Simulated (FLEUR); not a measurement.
# Magnetic state of Mn3IrN from several starts

Wanted: the moments of Mn3IrN and the energy of each order that was tried.

Calculated with FLEUR MaX-R8.1; PBE; all-electron FLAPW, Dirac cores, scalar-relativistic bands.

## 1. Set-up

Symmetry: Pm-3m, No. 221, cubic system. Conventional cell: a = 3.913 Å, b = 3.913 Å, c = 3.913 Å, α = 90.00°, β = 90.00°, γ = 90.00°. Nearest to Mn lie 2 N at 1.96 Å. Ir has 12 Mn at 2.77 Å nearest. Nearest to N lie 6 Mn at 1.96 Å. Farther neighbours and most contacts between anions are not listed.

Coordinates:

```xyz
5
Lattice="3.9130 0.0000 0.0000 0.0000 3.9130 0.0000 0.0000 0.0000 3.9130" Properties=species:S:1:pos:R:3 pbc="T T T"
Mn    0.0000    1.9565    1.9565
Mn    1.9565    0.0000    1.9565
Mn    1.9565    1.9565    0.0000
Ir    0.0000    0.0000    0.0000
N     1.9565    1.9565    1.9565
```

## 2. Start 1: ferro +++

The parallel start is the test of whether parallel moments hold.

inpgen writes inp.xml from crystal.txt; cutoffs, mixing, functional, smearing and local orbitals are then set in the file. The k list default-1 (kpts.xml, not shown) is a Γ-centred 8×8×8 mesh; where the ranks do not divide the number of points, some are split in two of half the weight.

File inp.xml:

```
<?xml version="1.0" encoding="UTF-8" standalone="no"?>
<fleurInput fleurInputVersion="0.39">
   <comment>
      Mn3IrN
   </comment>
   <calculationSetup>
      <cutoffs Kmax="4.4" Gmax="13.2" GmaxXC="13.2" numbands="0"/>
      <scfLoop itmax="90" minDistance="0.00002" maxIterBroyd="15" imix="Anderson" alpha="0.05" precondParam="0.0" spinf="2.0" sdNocoIR="T"/>
      <coreElectrons ctail="T" frcor="F" kcrel="0" coretail_lmax="0"/>
      <xcFunctional name="pbe" relativisticCorrections="F"/>
      <magnetism jspins="2"/>
      <soc l_soc="F" theta="0.0" phi="0.0" spav="F"/>
      <expertModes spex="0" secvar="F"/>
      <geometryOptimization l_f="F" forcealpha="1.0" forcemix="BFGS" epsdisp="0.00001" epsforce="0.00001"/>
      <ldaU l_linMix="F" mixParam="0.05" spinf="1.0"/>
   </calculationSetup>
   <cell>
      <bzIntegration valenceElectrons="65.0" mode="hist" fermiSmearingEnergy="0.00110248">
         <kPointListSelection listName="default-1"/>
         <xi:include xmlns:xi="http://www.w3.org/2001/XInclude" href="kpts.xml"> </xi:include>
      </bzIntegration>
      <xi:include xmlns:xi="http://www.w3.org/2001/XInclude" href="sym.xml"> </xi:include>
      <bulkLattice scale="1.0">
         <bravaisMatrix>
            <row-1>    7.3944983255597991     0.0000000000000000     0.0000000000000000</row-1>
            <row-2>    0.0000000000000000     7.3944983255597991     0.0000000000000000</row-2>
            <row-3>    0.0000000000000000     0.0000000000000000     7.3944983255597991</row-3>
         </bravaisMatrix>
      </bulkLattice>
   </cell>
   <atomSpecies>
      <species name="Manganese 3.501" element="Mn" atomicNumber="25">
         <mtSphere radius="2.3" gridPoints="761" logIncrement="0.016"/>
         <atomicCutoffs lmax="8" lnonsphr="6"/>
         <electronConfig flipSpins="F">
            <coreConfig>(1s1/2) (2s1/2) (2p1/2) (2p3/2)</coreConfig>
            <valenceConfig>(3s1/2) (3p1/2) (3p3/2) (4s1/2) (3d3/2) (3d5/2)</valenceConfig>
            <stateOccupation state="(3d3/2)" spinUp="1.2505" spinDown="0.7495"/>
            <stateOccupation state="(3d5/2)" spinUp="3.0" spinDown="0.0"/>
         </electronConfig>
         <energyParameters s="4" p="4" d="3" f="4"/>
         <lo type="SCLO" l="0" n="3" eDeriv="0"/>
         <lo type="SCLO" l="1" n="3" eDeriv="0"/>
      </species>
      <species name="Iridium (Ir)" element="Ir" atomicNumber="77">
         <mtSphere radius="2.79" gridPoints="923" logIncrement="0.015"/>
         <atomicCutoffs lmax="10" lnonsphr="8"/>
         <electronConfig flipSpins="F">
            <coreConfig>(1s1/2) (2s1/2) (2p1/2) (2p3/2) (3s1/2) (3p1/2) (3p3/2) (4s1/2) (3d3/2) (3d5/2) (4p1/2) (4p3/2) (5s1/2) (4d3/2) (4d5/2) (4f5/2) (4f7/2)</coreConfig>
            <valenceConfig>(5p1/2) (5p3/2) (6s1/2) (5d3/2) (5d5/2)</valenceConfig>
            <stateOccupation state="(5d3/2)" spinUp="1.400000" spinDown="1.400000"/>
            <stateOccupation state="(5d5/2)" spinUp="2.100000" spinDown="2.100000"/>
         </electronConfig>
         <energyParameters s="6" p="6" d="5" f="5"/>
         <lo type="SCLO" l="1" n="5" eDeriv="0"/>
      </species>
      <species name="Nitrogen (N)" element="N" atomicNumber="7">
         <mtSphere radius="1.3" gridPoints="431" logIncrement="0.024"/>
         <atomicCutoffs lmax="6" lnonsphr="4"/>
         <electronConfig flipSpins="F">
            <coreConfig>(1s1/2)</coreConfig>
            <valenceConfig>(2s1/2) (2p1/2) (2p3/2)</valenceConfig>
            <stateOccupation state="(2p1/2)" spinUp="0.500000" spinDown="0.500000"/>
            <stateOccupation state="(2p3/2)" spinUp="1.000000" spinDown="1.000000"/>
         </electronConfig>
         <energyParameters s="2" p="2" d="3" f="4"/>
      </species>
   </atomSpecies>
   <atomGroups>
      <atomGroup species="Manganese 3.501">
         <relPos label="                   1">.0000000000 1.000/2.000 1.000/2.000</relPos>
         <relPos label="                   2">1.000/2.000 .0000000000 1.000/2.000</relPos>
         <relPos label="                   3">1.000/2.000 1.000/2.000 .0000000000</relPos>
         <force calculate="T" relaxXYZ="TTT"/>
      </atomGroup>
      <atomGroup species="Iridium (Ir)">
         <relPos label="                   4">.0000000000 .0000000000 .0000000000</relPos>
         <force calculate="T" relaxXYZ="TTT"/>
      </atomGroup>
      <atomGroup species="Nitrogen (N)">
         <relPos label="                   5">1.000/2.000 1.000/2.000 1.000/2.000</relPos>
         <force calculate="T" relaxXYZ="TTT"/>
      </atomGroup>
   </atomGroups>
   <output dos="F" band="F" slice="F">
      <bandDOS minEnergy="-.5*Htr" maxEnergy="0.5*Htr" sigma="0.015" storeEVData="T"/>
      <plotting iplot="0" polar="F">
         <plot TwoD="T" vec1="  1.0  0.0  0.0" vec2="  0.0  1.0  0.0" vec3="  0.0  0.0  1.0" zero="  0.0  0.0  0.0" file="plot"/>
      </plotting>
      <moessbauerParams electricFieldGradient="F" isomerShift="F" coreHyperfine="F" valenceHyperfine="F"/>
   </output>
</fleurInput>
```

File crystal.txt:

```
Mn3IrN
&input film=F cartesian=F /
3.91300000000  0.00000000000  0.00000000000
0.00000000000  3.91300000000  0.00000000000
0.00000000000  0.00000000000  3.91300000000
1.8897261246
1.0 1.0 1.0

5
25 0.00000000000  0.50000000000  0.50000000000 : 3.501
25 0.50000000000  0.00000000000  0.50000000000 : 3.501
25 0.50000000000  0.50000000000  0.00000000000 : 3.501
77 0.00000000000  0.00000000000  0.00000000000
7 0.50000000000  0.50000000000  0.50000000000

&kpt div1=8 div2=8 div3=8 gamma=T /
```

Command:

```console
$ OMP_NUM_THREADS=1 inpgen -f crystal.txt > inpgen.log  # inp.xml is then edited as shown
$ OMP_NUM_THREADS=1 mpirun -n 4 fleur_MPI > fleur.log
```

The log of the run:

```text
Welcome to FLEUR        (www.flapw.de)
      MaX-Release 8.1          (www.max-centre.eu)

 ========== k-point set info ==========
 Selected k-point list: default-1
 k-point list type: mesh
 0 x 0 x 0
 Number of k points: 36

 ------------Calculation Setup---------------------------
 Number of MPI-tasks      :            4
 Number of PE/node        :            4
 Number of OMP-threads    :            1
 k-points in parallel     :            4
 pe's per k-point         :            1
 No of k-point loops      :            9
 Eigenvalue solver        :       lapack
 Number of basis functions:          654
 Approximate size of matrices (H+S) per k-point:         0.006 GB
 --------------------------------------------------------
 Iteration:     1   Distance:      23.53867507 me/bohr^3
 Iteration:     2   Distance:      19.69521269 me/bohr^3
 Iteration:     3   Distance:      11.64797229 me/bohr^3
 Iteration:     4   Distance:       8.20519640 me/bohr^3
 Iteration:     5   Distance:       8.48736756 me/bohr^3
 Iteration:     6   Distance:       3.18600192 me/bohr^3
 Iteration:     7   Distance:       3.16701214 me/bohr^3
 Iteration:     8   Distance:       1.46482881 me/bohr^3
 Iteration:     9   Distance:       1.50760125 me/bohr^3
 Iteration:    10   Distance:       0.59763452 me/bohr^3
 Iteration:    11   Distance:       0.58817997 me/bohr^3
 Iteration:    12   Distance:       0.24650980 me/bohr^3
 Iteration:    13   Distance:       0.25264290 me/bohr^3
 Iteration:    14   Distance:       0.09479106 me/bohr^3
 Iteration:    15   Distance:       0.06893426 me/bohr^3
 Iteration:    16   Distance:       0.06689068 me/bohr^3
 Iteration:    17   Distance:       0.04644247 me/bohr^3
 Iteration:    18   Distance:       0.04144270 me/bohr^3
 Iteration:    19   Distance:       0.01495945 me/bohr^3
 Iteration:    20   Distance:       0.00824150 me/bohr^3
 Iteration:    21   Distance:       0.00856889 me/bohr^3
 Iteration:    22   Distance:       0.00703159 me/bohr^3
 Iteration:    23   Distance:       0.00314308 me/bohr^3
 Iteration:    24   Distance:       0.00249212 me/bohr^3
 Iteration:    25   Distance:       0.00038428 me/bohr^3
 Iteration:    26   Distance:       0.00010556 me/bohr^3
 Iteration:    27   Distance:       0.00014947 me/bohr^3
 Iteration:    28   Distance:       0.00002054 me/bohr^3
 Iteration:    29   Distance:       0.00000545 me/bohr^3

 ********************************************************************
 Run finished successfully
 Stop message:
   all done
 ********************************************************************

--- out.xml (last complete iteration) ---
<iteration numberForCurrentRun="   29" overallNumber="   29">
         [... left out ...]
         <bandgap value="0.0156426881" units="eV"/>
         <sumValenceSingleParticleEnergies value="-31.0521462802" units="Htr"/>
         <FermiEnergy value="0.5177038349" units="Htr"/>
         <valenceDensity>
            <mtCharges spin="1">
               <mtCharge atomType="1" total="8.3096846" s="1.1580525" p="3.1847139" d="3.9298025" f="0.0281883"/>
               <mtCharge atomType="2" total="7.3340666" s="0.3255022" p="3.2588883" d="3.6994901" f="0.0349608"/>
               <mtCharge atomType="3" total="1.4483901" s="0.4845480" p="0.9550315" d="0.0078044" f="0.0008845"/>
            </mtCharges>
            <mtCharges spin="2">
               <mtCharge atomType="1" total="5.4559017" s="1.1458221" p="3.1816896" d="1.0948564" f="0.0249203"/>
               <mtCharge atomType="2" total="7.1474525" s="0.3785812" p="3.3321943" d="3.4125011" f="0.0182538"/>
               <mtCharge atomType="3" total="1.4988539" s="0.4905692" p="1.0024363" d="0.0055129" f="0.0002952"/>
            </mtCharges>
            <spinDependentCharge spin="1" total="36.8971687" interstitial="3.1856581" mtSpheres="33.7115106"/>
            <spinDependentCharge spin="2" total="28.1028313" interstitial="3.0888199" mtSpheres="25.0140114"/>
            <totalCharge value="65.0000000000"/>
         </valenceDensity>
         [... left out ...]
         <allElectronCharges>
            <spinDependentCharge spin="1" total="83.8971687" interstitial="3.1858918" mtSpheres="80.7112769"/>
            <spinDependentCharge spin="2" total="75.1028313" interstitial="3.0890563" mtSpheres="72.0137750"/>
            <totalCharge value="158.9999999829"/>
         </allElectronCharges>
         <magneticMomentsInMTSpheres units="muBohr">
            <globalMagMoment atomType="1" vec="0.00000   0.00000   2.85378"/>
            <localMagMoment atomType="1" vec="0.00000   0.00000   2.85378"/>
            <globalMagMoment atomType="2" vec="0.00000   0.00000   0.18662"/>
            <localMagMoment atomType="2" vec="0.00000   0.00000   0.18662"/>
            <globalMagMoment atomType="3" vec="0.00000   0.00000  -0.05046"/>
            <localMagMoment atomType="3" vec="0.00000   0.00000  -0.05046"/>
         </magneticMomentsInMTSpheres>
         <moessbauerParams unitsHFF="kG" unitsIS="e/bohr^3" unitsEFG="Htr/bohr^2">
         </moessbauerParams>
         <totalEnergy value="   -21388.8880464047" units="Htr">
            <sumOfEigenvalues value="   -12978.3733108153">
               <coreElectrons value="-12947.3211645351"/>
               <valenceElectrons value="-31.0521462802"/>
            </sumOfEigenvalues>
            <densityCoulombPotentialIntegral value="-36238.0791189668"/>
            <densityEffectivePotentialIntegral value="-36907.6032346053"/>
            <chargeDenXCDenIntegral value="-513.0792736800"/>
            <FockExchangeEnergyValence value="0.0000000000"/>
            <FockExchangeEnergyCore value="0.0000000000"/>
            <atomTypeDependentContributions atomType="1">
               <electronNucleiInteractionDifferentMTs value="4141.7905939508"/>
               <MadelungTerm value="-37.3452035881"/>
            </atomTypeDependentContributions>
            <atomTypeDependentContributions atomType="2">
               <electronNucleiInteractionDifferentMTs value="22411.9832000596"/>
               <MadelungTerm value="-28.2958190768"/>
            </atomTypeDependentContributions>
            <atomTypeDependentContributions atomType="3">
               <electronNucleiInteractionDifferentMTs value="60.6014764415"/>
               <MadelungTerm value="-5.9828439145"/>
            </atomTypeDependentContributions>
            <tkbTimesEntropy value="0.0005572308"/>
            <freeEnergy value="-21388.8886036355"/>
            <extrapolationTo0K value="-21388.8883250201"/>
         </totalEnergy>
         <densityConvergence units="me/bohr^3">
            <chargeDensity spin="1" distance="0.0000028313"/>
            <chargeDensity spin="2" distance="0.0000034235"/>
            <overallChargeDensity distance="0.0000031308"/>
            <spinDensity distance="0.0000054472"/>
         </densityConvergence>
      </iteration>
```

It took 57 s on 4 MPI ranks of Intel Xeon 6975P-C (Granite Rapids), shared host; peak memory 0.35 GiB; 3.8 min of CPU time.

Spin moment in the muffin-tin sphere by atom:

```csv
atom,spin moment in the muffin-tin sphere (μB)
Mn1,2.85
Mn2,2.85
Mn3,2.85
Ir4,0.19
N5,-0.05
```

Numbers from this step:

```yaml
free_energy: -582021.3092 eV
program_s_band_gap_on_this_mesh_in_a_metal_only_a_level_spacing: 0.01564 eV
magnetization: 8.794 μB
final_state: ferromagnetic, with opposed induced moments
```

After 29 cycles the largest moment stands at 2.85 μB.

## 3. Start 2: ferri ++-

Another pattern of signs weighs the neighbour shells otherwise.

inp.xml: that of step 2 with these lines changed.

```diff
@@ -44,2 +44,15 @@
       </species>
+      <species name="Manganese -3.501" element="Mn" atomicNumber="25">
+         <mtSphere radius="2.3" gridPoints="761" logIncrement="0.016"/>
+         <atomicCutoffs lmax="8" lnonsphr="6"/>
+         <electronConfig flipSpins="F">
+            <coreConfig>(1s1/2) (2s1/2) (2p1/2) (2p3/2)</coreConfig>
+            <valenceConfig>(3s1/2) (3p1/2) (3p3/2) (4s1/2) (3d3/2) (3d5/2)</valenceConfig>
+            <stateOccupation state="(3d3/2)" spinUp="0.7495" spinDown="1.2505"/>
+            <stateOccupation state="(3d5/2)" spinUp="0.0" spinDown="3.0"/>
+         </electronConfig>
+         <energyParameters s="4" p="4" d="3" f="4"/>
+         <lo type="SCLO" l="0" n="3" eDeriv="0"/>
+         <lo type="SCLO" l="1" n="3" eDeriv="0"/>
+      </species>
       <species name="Iridium (Ir)" element="Ir" atomicNumber="77">
@@ -72,2 +85,5 @@
          <relPos label="                   2">1.000/2.000 .0000000000 1.000/2.000</relPos>
+         <force calculate="T" relaxXYZ="TTT"/>
+      </atomGroup>
+      <atomGroup species="Manganese -3.501">
          <relPos label="                   3">1.000/2.000 1.000/2.000 .0000000000</relPos>
```

crystal.txt: that of step 2 with these lines changed.

```diff
@@ -11,3 +11,3 @@
 25 0.50000000000  0.00000000000  0.50000000000 : 3.501
-25 0.50000000000  0.50000000000  0.00000000000 : 3.501
+25 0.50000000000  0.50000000000  0.00000000000 : -3.501
 77 0.00000000000  0.00000000000  0.00000000000
```

The log of the run:

```text
[banner, memory and clock lines left out]
Welcome to FLEUR        (www.flapw.de)
      MaX-Release 8.1          (www.max-centre.eu)

 ========== k-point set info ==========
 Selected k-point list: default-1
 k-point list type: mesh
 0 x 0 x 0
 Number of k points: 76

 ------------Calculation Setup---------------------------
 Number of PE/node        :            4
 Number of OMP-threads    :            1
 k-points in parallel     :            4
 pe's per k-point         :            1
 No of k-point loops      :           19
 Eigenvalue solver        :       lapack
 Number of basis functions:          654
 Approximate size of matrices (H+S) per k-point:         0.006 GB
 Iteration:     1   Distance:      22.59940643 me/bohr^3
 Iteration:     2   Distance:      18.93838839 me/bohr^3
 Iteration:     3   Distance:       8.87770372 me/bohr^3
 Iteration:     4   Distance:       7.98523278 me/bohr^3
 Iteration:     5   Distance:       6.94141007 me/bohr^3
 Iteration:     6   Distance:       4.33288787 me/bohr^3
 Iteration:     7   Distance:       3.51264812 me/bohr^3
 Iteration:     8   Distance:       2.69986979 me/bohr^3
 Iteration:     9   Distance:       1.39090328 me/bohr^3
 Iteration:    10   Distance:       1.09991180 me/bohr^3
[... 16 iterations left out ...]
 Iteration:    27   Distance:       0.00113701 me/bohr^3
 Iteration:    28   Distance:       0.00061091 me/bohr^3
 Iteration:    29   Distance:       0.00031999 me/bohr^3
 Iteration:    30   Distance:       0.00031069 me/bohr^3
 Iteration:    31   Distance:       0.00030087 me/bohr^3
 Iteration:    32   Distance:       0.00012451 me/bohr^3
 Iteration:    33   Distance:       0.00008207 me/bohr^3
 Iteration:    34   Distance:       0.00005969 me/bohr^3
 Iteration:    35   Distance:       0.00002405 me/bohr^3
 Iteration:    36   Distance:       0.00001934 me/bohr^3

 ********************************************************************
 Run finished successfully
 Stop message:
   all done
 ********************************************************************

--- out.xml (last complete iteration) ---
<iteration numberForCurrentRun="   36" overallNumber="   36">
         [... left out ...]
         <bandgap value="0.0022863160" units="eV"/>
         <sumValenceSingleParticleEnergies value="-31.1524385664" units="Htr"/>
         <FermiEnergy value="0.5223226383" units="Htr"/>
         <valenceDensity>
            <mtCharges spin="1">
               <mtCharge atomType="1" total="8.2837379" s="1.1622594" p="3.1923049" d="3.8937660" f="0.0268112"/>
               <mtCharge atomType="2" total="5.4633026" s="1.1405674" p="3.1698390" d="1.1145929" f="0.0286703"/>
               <mtCharge atomType="3" total="7.2804472" s="0.3454640" p="3.2801902" d="3.6113971" f="0.0308684"/>
               <mtCharge atomType="4" total="1.4735324" s="0.4861467" p="0.9796100" d="0.0069587" f="0.0007285"/>
            </mtCharges>
            <mtCharges spin="2">
               <mtCharge atomType="1" total="5.4839008" s="1.1422835" p="3.1725734" d="1.1334461" f="0.0264887"/>
               <mtCharge atomType="2" total="8.2931819" s="1.1669910" p="3.2016962" d="3.8915173" f="0.0248599"/>
               <mtCharge atomType="3" total="7.1900859" s="0.3632720" p="3.2970071" d="3.4946160" f="0.0254149"/>
               <mtCharge atomType="4" total="1.4804647" s="0.4879449" p="0.9857016" d="0.0062209" f="0.0005345"/>
            </mtCharges>
            <spinDependentCharge spin="1" total="33.9491326" interstitial="3.1643746" mtSpheres="30.7847580"/>
            <spinDependentCharge spin="2" total="31.0508674" interstitial="3.1193333" mtSpheres="27.9315341"/>
            <totalCharge value="65.0000000000"/>
         </valenceDensity>
         [... left out ...]
         <magneticMomentsInMTSpheres units="muBohr">
            <globalMagMoment atomType="1" vec="0.00000   0.00000   2.79984"/>
            <localMagMoment atomType="1" vec="0.00000   0.00000   2.79984"/>
            <globalMagMoment atomType="2" vec="0.00000   0.00000  -2.82988"/>
            <localMagMoment atomType="2" vec="0.00000   0.00000  -2.82988"/>
            <globalMagMoment atomType="3" vec="0.00000   0.00000   0.09036"/>
            <localMagMoment atomType="3" vec="0.00000   0.00000   0.09036"/>
            <globalMagMoment atomType="4" vec="0.00000   0.00000  -0.00693"/>
            <localMagMoment atomType="4" vec="0.00000   0.00000  -0.00693"/>
         </magneticMomentsInMTSpheres>
         [... left out ...]
         <totalEnergy value="   -21388.9124743620" units="Htr">
            <sumOfEigenvalues value="   -12978.7354685046">
               <coreElectrons value="-12947.5830299382"/>
               <valenceElectrons value="-31.1524385664"/>
            </sumOfEigenvalues>
            <densityCoulombPotentialIntegral value="-36238.3596934111"/>
            <densityEffectivePotentialIntegral value="-36907.8504897678"/>
            <chargeDenXCDenIntegral value="-513.0544567898"/>
            <FockExchangeEnergyValence value="0.0000000000"/>
            <FockExchangeEnergyCore value="0.0000000000"/>
         [... left out ...]
            <tkbTimesEntropy value="0.0004082903"/>
            <freeEnergy value="-21388.9128826523"/>
            <extrapolationTo0K value="-21388.9126785072"/>
         </totalEnergy>
         <densityConvergence units="me/bohr^3">
            <chargeDensity spin="1" distance="0.0000127853"/>
            <chargeDensity spin="2" distance="0.0000115512"/>
            <overallChargeDensity distance="0.0000148299"/>
            <spinDensity distance="0.0000193355"/>
         </densityConvergence>
      </iteration>
```

Run time: 2.3 min. Hardware: 4 MPI ranks; peak memory 0.42 GiB.

Spin moment in the muffin-tin sphere by atom:

```csv
atom,spin moment in the muffin-tin sphere (μB)
Mn1,2.80
Mn2,2.80
Mn3,-2.83
Ir4,0.09
N5,-0.01
```

This step gave:

- free energy: -582021.9698 eV
- program's band gap on this mesh (in a metal only a level spacing): 0.002286 eV
- magnetization: 2.898 μB
- final state: ferrimagnetic

It lies 220 meV a seeded atom under the first start, and its largest moment is 2.83 μB against 2.85 μB.

(Continued in part 2 of 3.)

[Logs and program files are shortened in this print: banners, set-up blocks, solver, clock and traceback lines can be left out without a mark of their own.]

[Logs are printed without paths, hosts, clocks, repeated set-up lines and the standing remarks that a program may print on its own settings, such as how far it seeks lower states.]

[Hosts, paths, dates, database ids (printed as entryN), source tags and the programs' standing remarks are cut or masked in the printed files.]

[Where a cell is said to come from a database of computed structures, the database is the Materials Project.]
